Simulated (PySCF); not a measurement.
SnH₂FCl, SMILES [F][SnH2][Cl]. Atoms are numbered in the order given.

```xyz
5

Sn     0.3013     0.3712     0.0000
F     -1.3731     1.3035     0.0000
Cl    -0.2819    -1.8697     0.0000
H      1.0428     0.7463    -1.4769
H      1.0428     0.7463     1.4769
```
Charge 0, spin multiplicity 1.

Geometry optimised at r2SCAN-D4/def2-TZVP. The def2 effective core potentials stand for the cores of Sn; spin–orbit coupling is left out.

The numbers are results of ωB97X/def2-TZVPD in PySCF, not measurements.

Mulliken values depend strongly on the basis, most of all with diffuse functions as here. ESP charges are fitted to the potential on shells at 1.4 to 2.0 van der Waals radii. Atomic charges (e):

```json
[
 {"atom": "Sn1", "Mulliken": "1.04", "ESP fit": "(withheld)"},
 {"atom": "F2", "Mulliken": "-0.52", "ESP fit": "(withheld)"},
 {"atom": "Cl3", "Mulliken": "-0.43", "ESP fit": "(withheld)"},
 {"atom": "H4", "Mulliken": "-0.05", "ESP fit": "(withheld)"},
 {"atom": "H5", "Mulliken": "-0.05", "ESP fit": "(withheld)"}
]
```

Problem. Complete the blanks. (The exact figures need the calculation; the answer reports its results.)

Solution. 
- Sn1, ESP fit: 0.57
- F2, ESP fit: -0.32
- Cl3, ESP fit: -0.22
- H4, ESP fit: -0.01
- H5, ESP fit: -0.01
